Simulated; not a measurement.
Zero-point energy: PBE against PBE0 for 22 period-3 main-group species (kcal/mol; each level at its own relaxed geometries; where no basis is named, def2-TZVP; DFT functionals carry a dispersion term only where D3 is named).

```tsv
species	quantity	PBE
H10Si5 (SMILES [SiH3][SiH]1[SiH2][SiH2][SiH2]1), singlet	harmonic zero-point energy	51.75
H8O2Si3 (SMILES O[Si@@H]([SiH3])O[SiH3]), singlet	harmonic zero-point energy	47.43
[H3O3Si]+, singlet	harmonic zero-point energy	26.22
C2H7AlO (SMILES CC[O][AlH2]), singlet	harmonic zero-point energy	50.92
C2H8F2Si2, C[Si](C)(F)[SiH2]F (Cs), singlet	harmonic zero-point energy	59.05
H6O3Si3 (SMILES O1[SiH2]O[SiH2]O[SiH2]1), singlet	harmonic zero-point energy	41.42
Cl3H5Si3, [SiH3][SiH2][Si](Cl)(Cl)Cl (Cs), singlet	harmonic zero-point energy	29.03
C2H10Si2 (SMILES CC[SiH2][SiH3]), singlet	harmonic zero-point energy	65.10
H4O3Si2 (SMILES O[SiH]1O[SiH2]O1), singlet	harmonic zero-point energy	30.71
H4S2Si2 (SMILES [SiH2]1[SiH2]SS1), singlet	harmonic zero-point energy	22.90
Cl2H4O2Si2 (SMILES O[Si@H](Cl)O[SiH2]Cl), singlet	harmonic zero-point energy	30.09
CH8OSi2, C[SiH2]O[SiH3] (Cs), singlet	harmonic zero-point energy	50.90
[C4H9Si]+, singlet	harmonic zero-point energy	70.57
C3H7Al (SMILES C=[CH][AlH][CH3]), singlet	harmonic zero-point energy	50.99
[Al(Me)2(OH2)]+, singlet	harmonic zero-point energy	58.97
F2H2O2Si2, O[Si@@]1(F)O[Si@@H]1F (C1), singlet	harmonic zero-point energy	20.75
C2H3FSi (SMILES FC#C[SiH3]), singlet	harmonic zero-point energy	22.29
CH7NSi (SMILES NC[SiH3]), singlet	harmonic zero-point energy	48.06
[C3H9O2Si]+, singlet	harmonic zero-point energy	74.85
F2H2Si2, F[Si](F)=[SiH2] (Cs), singlet	harmonic zero-point energy	12.77
C4H8Si, CC1=C[SiH2]C1 (Cs), singlet	harmonic zero-point energy	62.98
C2H9NSi (SMILES CN(C)[SiH3]), singlet	harmonic zero-point energy	65.08
```

Q: In which direction, and by how much, should these PBE values differ from PBE0?

A: Over these rows PBE lies above PBE0 in 0 and below it in 22. Mean signed difference -1.51 kcal/mol (median -1.59), mean absolute 1.51 kcal/mol. Range: -2.43 ([C3H9O2Si]+, singlet) to -0.49 (F2H2Si2, F[Si](F)=[SiH2] (Cs), singlet); the mean absolute value is 3.2 % of the mean PBE0 value.

```
species                                                                     quantity    PBE   PBE0  PBE − PBE0
--------------------------------------------------------  --------------------------  -----  -----  ----------
H10Si5 (SMILES [SiH3][SiH]1[SiH2][SiH2][SiH2]1), singlet  harmonic zero-point energy  51.75  53.52       -1.77
H8O2Si3 (SMILES O[Si@@H]([SiH3])O[SiH3]), singlet         harmonic zero-point energy  47.43  49.04       -1.61
[H3O3Si]+, singlet                                        harmonic zero-point energy  26.22  27.16       -0.94
C2H7AlO (SMILES CC[O][AlH2]), singlet                     harmonic zero-point energy  50.92  52.57       -1.65
C2H8F2Si2, C[Si](C)(F)[SiH2]F (Cs), singlet               harmonic zero-point energy  59.05  60.87       -1.82
H6O3Si3 (SMILES O1[SiH2]O[SiH2]O[SiH2]1), singlet         harmonic zero-point energy  41.42  43.00       -1.57
Cl3H5Si3, [SiH3][SiH2][Si](Cl)(Cl)Cl (Cs), singlet        harmonic zero-point energy  29.03  30.01       -0.98
C2H10Si2 (SMILES CC[SiH2][SiH3]), singlet                 harmonic zero-point energy  65.10  67.09       -1.99
H4O3Si2 (SMILES O[SiH]1O[SiH2]O1), singlet                harmonic zero-point energy  30.71  31.94       -1.23
H4S2Si2 (SMILES [SiH2]1[SiH2]SS1), singlet                harmonic zero-point energy  22.90  23.77       -0.87
Cl2H4O2Si2 (SMILES O[Si@H](Cl)O[SiH2]Cl), singlet         harmonic zero-point energy  30.09  31.17       -1.09
CH8OSi2, C[SiH2]O[SiH3] (Cs), singlet                     harmonic zero-point energy  50.90  52.47       -1.57
[C4H9Si]+, singlet                                        harmonic zero-point energy  70.57  72.69       -2.11
C3H7Al (SMILES C=[CH][AlH][CH3]), singlet                 harmonic zero-point energy  50.99  52.53       -1.54
[Al(Me)2(OH2)]+, singlet                                  harmonic zero-point energy  58.97  60.81       -1.84
F2H2O2Si2, O[Si@@]1(F)O[Si@@H]1F (C1), singlet            harmonic zero-point energy  20.75  21.71       -0.96
C2H3FSi (SMILES FC#C[SiH3]), singlet                      harmonic zero-point energy  22.29  23.18       -0.89
CH7NSi (SMILES NC[SiH3]), singlet                         harmonic zero-point energy  48.06  49.67       -1.61
[C3H9O2Si]+, singlet                                      harmonic zero-point energy  74.85  77.28       -2.43
F2H2Si2, F[Si](F)=[SiH2] (Cs), singlet                    harmonic zero-point energy  12.77  13.26       -0.49
C4H8Si, CC1=C[SiH2]C1 (Cs), singlet                       harmonic zero-point energy  62.98  65.06       -2.09
C2H9NSi (SMILES CN(C)[SiH3]), singlet                     harmonic zero-point energy  65.08  67.21       -2.13
```

PBE0 is itself an approximate functional, so these are differences between two approximations. How the rows were picked: each rests on the lowest structure that PBE0 found for a species, here main-group singlets alone, and only if it has the bonds drawn (isomer and cluster sets apart). 216 such values of this class stand on points that pass the checks (modes over 15 cm⁻¹, clear bonding, no singlet with degenerate open orbitals and, where defined, T1 under 0.022 for singlets or 0.03 for open shells and <S²> within 0.1 of the pure value); species with a large T1 in CCSD(T) are not taken. For 206 of them PBE reaches like points (same bonds, angles within 12°, torsions within 30°, angle sums at three-coordinate atoms within 8°) that pass too; the other 10 are left out, so the spread may be understated. These 22, one a species, are a random draw from those not tabulated elsewhere. Differences are taken before rounding.

C3H7Al (SMILES C=[CH][AlH][CH3]), singlet: The multiplicity was held at 1; other spin states were not compared, and one may lie lower.
